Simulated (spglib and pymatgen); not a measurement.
```cif
data_Ba4Br2P14
_chemical_formula_sum 'Ba4 P14 Br2'
_space_group_name_H-M_alt 'P21/m'
_space_group_IT_number 11
_space_group_name_Hall '-P 2yb'
_cell_length_a 6.38055
_cell_length_b 6.94598
_cell_length_c 11.99929
_cell_angle_alpha 90.000
_cell_angle_beta 95.867
_cell_angle_gamma 90.000
loop_
_space_group_symop_operation_xyz
  'x, y, z'
  '-x, -y, -z'
  '-x, y+1/2, -z'
  'x, -y+1/2, z'
loop_
_atom_site_label
_atom_site_type_symbol
_atom_site_symmetry_multiplicity
_atom_site_Wyckoff_symbol
_atom_site_fract_x
_atom_site_fract_y
_atom_site_fract_z
_atom_site_occupancy
Ba1 Ba 2 e 0.28660 0.25000 0.95510 1
Ba2 Ba 2 e 0.06720 0.25000 0.35240 1
P1 P 2 e 0.49400 0.25000 0.55280 1
P2 P 2 e 0.16960 0.75000 0.22370 1
P3 P 2 e 0.17090 0.75000 0.40560 1
P4 P 4 f 0.37340 0.50780 0.19730 1
P5 P 4 f 0.36170 0.08230 0.68750 1
Br1 Br 2 e 0.84600 0.25000 0.08580 1
```

Question: Do the factor-group analysis of the Γ-point phonons.

Answer: Point group 2/m, 20 atoms in the primitive cell, 60 modes. Γ = 18Ag + 12Bg + 12Au + 18Bu. Acoustic: Au + 2Bu. IR active: 11Au + 16Bu. Raman active: 18Ag + 12Bg. Silent: none. (Labels as in phonopy's character tables, standard setting.)

Structure: Materials Project mp-1105535, relaxed with DFT. (spglib and pymatgen; tolerance 0.01 Å.)
